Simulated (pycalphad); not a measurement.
An equivalent pycalphad script:

```python
from pycalphad import Database, equilibrium, calculate, variables as v
import numpy as np
db = Database('COST507.tdb')
comps = ['CU', 'CR', 'VA']
phases = ['BCC_A2', 'FCC_A1', 'LIQUID']
eq = equilibrium(db, comps, phases, {v.X('CR'): 0.288, v.T: np.arange(2400, 499, -50), v.P: 101325, v.N: 1}, output=['HM', 'SM'])
```

Source of the numbers: pycalphad with the COST 507 light-alloy database (1999); pressure 1 atm. These are 1990s assessments: newer ones move some temperatures and phases. Phase fractions are per mole of atoms. Diffusion is slow at the low end, where real alloys seldom reach equilibrium.

Results at three of the temperatures:

```
T = 2250.00 K, P = 101325 Pa, N = 1 mol of atoms
G = -151866 J/mol, H = 85473 J/mol, S = 105.48 J/(mol K)  (SER reference)
chemical potentials (J/mol): Cu -156944, Cr -139312
phase             fraction      x(Cu)      x(Cr)
LIQUID              1.0000     0.7120     0.2880
```

```
T = 1650.00 K, P = 101325 Pa, N = 1 mol of atoms
G = -92317 J/mol, H = 53551 J/mol, S = 88.41 J/(mol K)  (SER reference)
chemical potentials (J/mol): Cu -97569, Cr -79334
phase             fraction      x(Cu)      x(Cr)
LIQUID              0.7796     0.9133     0.0867
BCC_A2              0.2204   3.09e-07     1.0000
```

```
T = 550.00 K, P = 101325 Pa, N = 1 mol of atoms
G = -18838 J/mol, H = 6421 J/mol, S = 45.92 J/(mol K)  (SER reference)
chemical potentials (J/mol): Cu -20371, Cr -15046
phase             fraction      x(Cu)      x(Cr)
FCC_A1              0.7120     1.0000    3.3e-08
BCC_A2              0.2880      1e-14     1.0000
```

Changes of the phase set, refined by bisection:

```tsv
T (°C)	phases above	phases below
1510.3	LIQUID	BCC_A2 + LIQUID
1074.8	BCC_A2 + LIQUID	BCC_A2 + FCC_A1
```

FCC_A1 is fcc; BCC_A2 is bcc.
